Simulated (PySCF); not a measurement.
Precursor series Cd N(CH3)2-Br. All species are isolated molecules in the gas phase. One relaxed conformer stands for each flexible species; it need not be the lowest.

Calculation: PySCF with PBE-D3(BJ)/def2-TZVP // TPSS-D3(BJ)/def2-SVP. All candidates: neutral, multiplicity 1. 

The HOMO–LUMO gap comes out as 2.83 eV and the HOMO is -4.36 eV. The LUMO is -1.53 eV.

Identify which member has these values.
A. [Cd(Br)2]
B. [Cd(N(CH3)2)(Br)]
C. [Cd(N(CH3)2)2]

C, [Cd(N(CH3)2)2]. The others give [Cd(Br)2]: 3.90 eV, -7.14 eV, -3.24 eV; [Cd(N(CH3)2)(Br)]: 2.49 eV, -4.88 eV, -2.39 eV
